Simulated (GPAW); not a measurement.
Convergence study of the k-point mesh for NaF (I4mm, 2 atoms in the cell)

```
NaF
1.0
    0.00000     2.32194     2.32194
    2.32194     0.00000     2.32194
    2.32194     2.32194     0.00000
Na F
1 1
Cartesian
  0.00000   0.00000   0.05000
  2.32194   2.32194   2.32194
```

Computed with PBE, GPAW PAW datasets PBE (gpaw-data 1.0.1) (plane waves; GPAW).

Base settings: mode = pw; ecut = 900 eV; xc = PBE; kpts = 5 5 5; mesh shift (steps) = 0 0 0; occupations.name = fermi-dirac; occupations.width = 0.01 eV; nbands = -4; convergence.density = 1e-05 e/electron; convergence.bands = -2.

The second cell is the first with its lattice scaled by 0.98.

Only quantities that move along the ladder and can be compared are tabulated.

The count of work is k-points × plane waves × bands × iterations; it is no time. Core times come from one kind of shared machine, to one figure; runs under 30 s give none.

The starting cell has typed, rounded lattice constants, without a prior relaxation at this level. Its lattice was rescaled by up to half a per cent. One atom was moved a little off its site on purpose.

| kpts | free energy less the last step's (meV/atom) | energy of the compressed cell less the first (meV/atom) | gap on the mesh (eV) | count of work / last | core time / last (rough) |
|---|---|---|---|---|---|
| 2 2 2 | 61.82 | 22.94 | 6.196 | 0.0065 | – |
| 4 4 4 | 0.22 | 16.62 | 6.291 | 0.020 | – |
| 5 5 5 | -0.04 | 17.03 | 6.292 | 0.021 | – |
| 7 7 7 | 0.05 | 16.88 | 6.292 | 0.046 | – |
| 9 9 9 | -0.06 | 16.99 | 6.292 | 0.086 | 0.1 |
| 11 11 11 | -0.01 | 16.97 | 6.292 | 0.14 | 0.1 |
| 13 13 13 | -0.02 | 16.94 | 6.292 | 0.28 | 0.4 |
| 16 16 16 | 0.00 | 16.94 | 6.292 | 0.49 | 0.6 |
| 17 17 17 | -0.02 | 16.96 | 6.292 | 0.56 | 0.8 |
| 21 21 21 | 0.00 | 16.94 | 6.292 | 1.0 | 1 |

Coarsest kpts that holds the energy of the compressed cell less the first within 0.2 meV/atom of the last step, with all finer ones: 5 5 5, at 0.021 of the last step's count of work; the step before is off by 0.32 meV/atom.

Coarsest kpts that holds the free energy within 2 meV/atom of the last step, with all finer ones: 4 4 4, at 0.020 of the last step's count of work; the step before is off by 62 meV/atom.
